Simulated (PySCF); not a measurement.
H2ClFS2Si, singlet, geometry from GFN2-xTB; HF/6-31G, IEF-PCM(toluene) in PySCF.

The PySCF input:
```python
from pyscf import gto, scf, solvent

mol = gto.Mole()
mol.atom = '''
    F     0.19926342   -0.73521160   -1.65153215
    Si   -0.00808738   -0.12932961   -0.17979150
    S    -0.92506199    1.76500518   -0.59239599
    S     1.93288925    0.04844367    0.71529475
    Cl   -1.13334528   -1.38522737    0.88239552
    H    -0.99374705    2.17249407    0.66809774
    H     2.45523309    0.78870879   -0.25433163
'''
mol.basis = '6-31g'
mol.verbose = 4
mol.build()

mf = scf.RHF(mol)
mf = mf.PCM()
mf.with_solvent.method = 'IEF-PCM'
mf.with_solvent.eps = 2.3741
mf.with_solvent.r_probe = 0.5
mf.kernel()
```

Task: What does PySCF print? Leave out banner, timings and long lists.

Result: 
```
PySCF version 2.14.0

[INPUT] verbose = 4
[INPUT] num. atoms = 7
[INPUT] num. electrons = 74
[INPUT] charge = 0
[INPUT] spin (= nelec alpha-beta = 2S) = 0
[INPUT] symmetry False subgroup None
[INPUT] Mole.unit = angstrom
[INPUT] Symbol           X                Y                Z      unit          X                Y                Z       unit  Magmom
[INPUT]  1 F      0.199263420000  -0.735211600000  -1.651532150000 AA    0.376553290444  -1.389348567603  -3.120943449414 Bohr   0.0
[INPUT]  2 Si    -0.008087380000  -0.129329610000  -0.179791500000 AA   -0.015282933265  -0.244397542697  -0.339756694525 Bohr   0.0
[INPUT]  3 S     -0.925061990000   1.765005180000  -0.592395990000 AA   -1.748113809345   3.335376398639  -1.119466178391 Bohr   0.0
[INPUT]  4 S      1.932889250000   0.048443670000   0.715294750000 AA    3.652631311616   0.091545268769   1.351711175839 Bohr   0.0
[INPUT]  5 Cl    -1.133345280000  -1.385227370000   0.882395520000 AA   -2.141712183769  -2.617700349552   1.667485866343 Bohr   0.0
[INPUT]  6 H     -0.993747050000   2.172494070000   0.668097740000 AA   -1.877909761594   4.105418799542   1.262521753041 Bohr   0.0
[INPUT]  7 H      2.455233090000   0.788708790000  -0.254331630000 AA    4.639718112070   1.490443605137  -0.480617125514 Bohr   0.0

nuclear repulsion = 446.106461627137
number of shells = 37
number of NR pGTOs = 214
number of NR cGTOs = 65
basis = 6-31g
ecp = {}

******** <class 'pyscf.solvent._attach_solvent.PCMRHF'> ********
method = PCMRHF
initial guess = minao
damping factor = 0
level_shift factor = 0
DIIS = <class 'pyscf.scf.diis.CDIIS'>
diis_start_cycle = 1
diis_space = 8
diis_damp = 0
SCF conv_tol = 1e-09
SCF conv_tol_grad = None
SCF max_cycles = 50
direct_scf = True
direct_scf_tol = 1e-13
******** <class 'pyscf.solvent.pcm.PCM'> (In testing) ********

WARN: PCM is an experimental feature. It is still in testing.
Features and APIs may be changed in the future.

lebedev_order = 29 (302 grids per sphere)
eps = 2.3741
frozen = False
Set gradient conv threshold to 3.16228e-05
Initial guess from minao.
PCM E_diel = -3.99447268929776e-05
Solvent Energy = -3.99447268929776e-05
init E= -1644.6754462064
  HOMO = -0.303585655608883  LUMO = 0.0616885174812172  gap/eV = 9.93962
PCM E_diel = -0.0053434391854099
Solvent Energy = -0.0053434391854099
cycle= 1 E= -1643.88452744349  delta_E= 0.791  |g|= 0.555  |ddm|= 2.63
  HOMO = -0.419396624300862  LUMO = 0.0320008549226323  gap/eV = 12.28315
PCM E_diel = -0.00255564909931867
Solvent Energy = -0.00255564909931867
cycle= 2 E= -1643.97245744764  delta_E= -0.0879  |g|= 0.283  |ddm|= 1.23
  HOMO = -0.414432085571302  LUMO = 0.0708778327781112  gap/eV = 13.20596
PCM E_diel = -0.00271266748672953
Solvent Energy = -0.00271266748672953
cycle= 3 E= -1643.98721167043  delta_E= -0.0148  |g|= 0.0455  |ddm|= 0.296
  HOMO = -0.412212199838324  LUMO = 0.0825514266303871  gap/eV = 13.46320
PCM E_diel = -0.00261278242574527
Solvent Energy = -0.00261278242574527
cycle= 4 E= -1643.98788098538  delta_E= -0.000669  |g|= 0.0117  |ddm|= 0.0856
  HOMO = -0.411490022427532  LUMO = 0.082918003114778  gap/eV = 13.45353
PCM E_diel = -0.00258196050990112
Solvent Energy = -0.00258196050990112
cycle= 5 E= -1643.98796239641  delta_E= -8.14e-05  |g|= 0.00262  |ddm|= 0.0335
  HOMO = -0.412125217794389  LUMO = 0.0827118880932871  gap/eV = 13.46520
PCM E_diel = -0.00257856574889748
Solvent Energy = -0.00257856574889748
cycle= 6 E= -1643.98796788453  delta_E= -5.49e-06  |g|= 0.00054  |ddm|= 0.0104
  HOMO = -0.412039872975871  LUMO = 0.0828938077166832  gap/eV = 13.46783
PCM E_diel = -0.00257768215834062
Solvent Energy = -0.00257768215834062
cycle= 7 E= -1643.98796809896  delta_E= -2.14e-07  |g|= 0.000121  |ddm|= 0.00194
  HOMO = -0.412039296054496  LUMO = 0.0828871946526379  gap/eV = 13.46764
PCM E_diel = -0.00257758919310119
Solvent Energy = -0.00257758919310119
cycle= 8 E= -1643.98796811059  delta_E= -1.16e-08  |g|= 2.35e-05  |ddm|= 0.000454
  HOMO = -0.412042736241135  LUMO = 0.0828852287890505  gap/eV = 13.46768
PCM E_diel = -0.00257759744313235
Solvent Energy = -0.00257759744313235
cycle= 9 E= -1643.987968111  delta_E= -4.06e-10  |g|= 8.68e-06  |ddm|= 7.46e-05
  HOMO = -0.412040567943334  LUMO = 0.0828856422914113  gap/eV = 13.46763
PCM E_diel = -0.0025775955212467
Solvent Energy = -0.0025775955212467
Extra cycle  E= -1643.98796811105  delta_E= -4.82e-11  |g|= 3.79e-06  |ddm|= 2.52e-05
converged SCF energy = -1643.98796811105
```
